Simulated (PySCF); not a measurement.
Gas-phase reaction: H2S + 2 O2 = SO3 + H2O

Energies from PySCF, thermal terms from the rigid-rotor harmonic-oscillator model, ideal gas at 1 bar. The comparison is the NASA 1993 polynomial table, which mixes measured and estimated data. † marks an energy on the PBE0/def2-TZVP geometry and frequencies; other levels use their own. MP2 and CCSD(T) freeze the core. Open shells (unrestricted): O2 (multiplicity 3); the rest are closed-shell singlets. MP2 isn't extrapolated to the basis-set limit; its ΔH°(298 K) is -389.4 kJ in def2-SVP and -647.2 kJ in def2-TZVPP. CCSD(T) isn't extrapolated to the basis-set limit; its ΔH°(298 K) is -328.4 kJ in def2-SVP and -567.9 kJ in def2-TZVPP. The harmonic model lacks anharmonicity and excited electronic states, which grow with temperature; levels with a mode under 35 cm⁻¹ are left out.

```tsv
level	ΔH°(298 K), kJ	minus table	ΔG°(600 K), kJ
table	-617.1	-	-514.2
CCSD(T)/def2-SVP†	-328.4	288.7	-225.5
HF/def2-TZVP†	-377.2	239.9	-274.4
MP2/def2-SVP†	-389.4	227.7	-286.5
PBE/def2-SVP	-367.3	249.8	-266.3
PBE/def2-TZVP†	-543.4	73.7	-440.6
PBE0/def2-QZVP†	-557.7	59.4	-454.9
```
